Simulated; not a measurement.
Convergence study of the plane-wave cutoff for K2Te2Pt (Imm2, 5 atoms in the cell)

```
CELL_PARAMETERS angstrom
     -2.00011     3.97737     5.17831
      2.00011    -3.97737     5.17831
      2.00011     3.97737    -5.17831
ATOMIC_POSITIONS crystal
  K  0.29836 0.79836 0.50000
  K  0.70647 0.20647 0.50000
  Te 0.77845 0.50000 0.27845
  Te 0.22155 0.50000 0.72155
  Pt 0.00000 0.00000 0.00000
```

Method of the run: PBEsol, default PAW files made with PBE (plane waves).

Base settings: basis.ecutwfc = 420 eV; kpoints.mp_grid.grid = 3 3 3; hamiltonian.xc = pbesol; hamiltonian.pseudopotentials = {kind: paw} (the program's default PAW files); scf.occupations.method = fixed.

The second cell is the first with its lattice scaled by 0.98.

The mesh stays at the base's, so the ladder's end is converged at best in this setting alone.

The first pressure column holds the program's estimate of the finite-basis (Pulay) stress, which hides part of the cutoff error; the other is without it.

Only quantities that move along the ladder and can be compared are tabulated; the gap is left out on so coarse a mesh.

The count of work is k-points × plane waves × bands × iterations; it is no time. 

The starting cell comes from a database of computed structures (which also holds hypothetical and non-ambient phases and stackings), without a prior relaxation at this level. Its lattice was rescaled by up to half a per cent. One atom was moved a little off its site on purpose.

```csv
basis.ecutwfc,free energy less the last step's (meV/atom),energy of the compressed cell less the first (meV/atom),pressure (GPa),pressure without the Pulay estimate (GPa),largest difference of a force vector from the last step's (eV/Å),count of work / last
145 eV,39577.48,-193.23,0.79,-637.10,2.118,0.053
170 eV,16461.90,-186.07,-5.31,-330.23,0.195,0.069
190 eV,7971.71,-173.18,-3.25,-186.78,0.539,0.082
210 eV,3685.33,-21.44,-1.77,-100.66,0.236,0.095
230 eV,1656.48,-22.37,-1.86,-52.90,0.150,0.11
250 eV,692.03,5.81,-1.51,-26.35,0.025,0.12
295 eV,78.39,-3.21,-1.52,-5.50,0.030,0.16
335 eV,8.00,-3.79,-1.57,-2.07,0.004,0.19
380 eV,1.54,-4.29,-1.58,-1.60,0.001,0.23
420 eV,1.02,-4.32,-1.58,-1.60,0.001,0.27
460 eV,0.53,-4.32,-1.58,-1.60,0.001,0.30
505 eV,0.27,-4.33,-1.58,-1.59,0.000,0.35
565 eV,0.17,-4.34,-1.58,-1.59,0.000,0.42
630 eV,0.09,-4.34,-1.58,-1.58,0.000,0.49
735 eV,0.05,-4.34,-1.58,-1.58,0.000,0.62
840 eV,0.02,-4.35,-1.58,-1.58,0.000,0.76
1010 eV,0.00,-4.35,-1.58,-1.58,0.000,1.0
```

Coarsest basis.ecutwfc that holds the forces within 0.02 eV/Å of the last step, with all finer ones: 335 eV, at 0.19 of the last step's count of work; the step before is off by 0.030 eV/Å.

Coarsest basis.ecutwfc that holds the pressure without the Pulay estimate within 0.2 GPa of the last step, with all finer ones: 380 eV, at 0.23 of the last step's count of work; the step before is off by 0.48 GPa.

Coarsest basis.ecutwfc that holds the energy of the compressed cell less the first within 2 meV/atom of the last step, with all finer ones: 295 eV, at 0.16 of the last step's count of work; the step before is off by 10 meV/atom.

The energy difference between the two cells stays within 1 meV/atom of the last step's from 335 eV on, the total only from 460 eV on: much of the error is common to both cells and cancels.

At the lowest cutoff the pressure without the Pulay estimate lies 636 GPa under the last step's, the usual sign of Pulay stress in an incomplete plane-wave basis.

Keys are those of the program.
